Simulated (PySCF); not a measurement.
Gas-phase reaction: GeCl2 + Br2 → GeBr2 + 2 Cl

Energies from PySCF, thermal terms from the rigid-rotor harmonic-oscillator model, ideal gas at 1 bar. † marks an energy on the PBE0/def2-TZVP geometry and frequencies; other levels use their own. 6-31G* has spherical d functions here. Open shells (unrestricted): Cl (multiplicity 2, electronic degeneracy 6); the rest are closed-shell singlets. Spin-orbit splitting is ignored; it lowers the true energy and changes the entropy of Cl. B3LYP is the form with VWN-RPA correlation. Br, Ge: all electrons, no relativistic terms. The harmonic model lacks anharmonicity and excited electronic states, which grow with temperature; levels with a mode under 35 cm⁻¹ are left out. Soft modes under 120 cm⁻¹ make the harmonic entropy rough for GeBr2.

```
level               ΔE electronic, kJ  ΔH°(298 K), kJ  ΔS°(298 K), J/K  ΔG°(1400 K), kJ
------------------  -----------------  --------------  ---------------  ---------------
B3LYP/6-31G*                      277             277              114              112
B3LYP/def2-TZVP†                  295             295              115              128
BLYP/def2-TZVP†                   303             303              115              137
HF/6-31G*                         120             120              115              -47
HF/def2-TZVP†                     147             147              115              -20
PBE0/def2-TZVP                    309             309              115              142
LDA/def2-TZVP†                    402             402              115              236
ωB97X-V/def2-TZVP†                311             311              115              145
```
ΔH° is lowest at HF/6-31G* and highest at LDA/def2-TZVP†. No reference value is set beside these.
